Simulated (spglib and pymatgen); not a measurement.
MgNi₃C in Pm-3m

```cif
data_CMgNi3
_chemical_formula_sum 'Mg1 Ni3 C1'
_space_group_name_H-M_alt 'Pm-3m'
_space_group_IT_number 221
_space_group_name_Hall '-P 4 2 3'
_cell_length_a 3.78359
_cell_length_b 3.78359
_cell_length_c 3.78359
_cell_angle_alpha 90.000
_cell_angle_beta 90.000
_cell_angle_gamma 90.000
loop_
_atom_site_label
_atom_site_type_symbol
_atom_site_symmetry_multiplicity
_atom_site_Wyckoff_symbol
_atom_site_fract_x
_atom_site_fract_y
_atom_site_fract_z
_atom_site_occupancy
Mg1 Mg 1 a 0.00000 0.00000 0.00000 1
Ni1 Ni 3 c 0.00000 0.50000 0.50000 1
C1 C 1 b 0.50000 0.50000 0.50000 1
```

Question: Decompose the zone-centre vibrations into irreducible representations and say which are IR or Raman active.

Answer: Point group m-3m, 5 atoms in the primitive cell, 15 modes. Γ = 4T1u + T2u. Acoustic: T1u. IR active: 3T1u. Raman active: none. Silent: T2u. (Labels as in phonopy's character tables, standard setting.)

Coordinates from mp-10700 of the Materials Project (computed, not measured). Analysis: spglib and pymatgen, 0.01 Å.
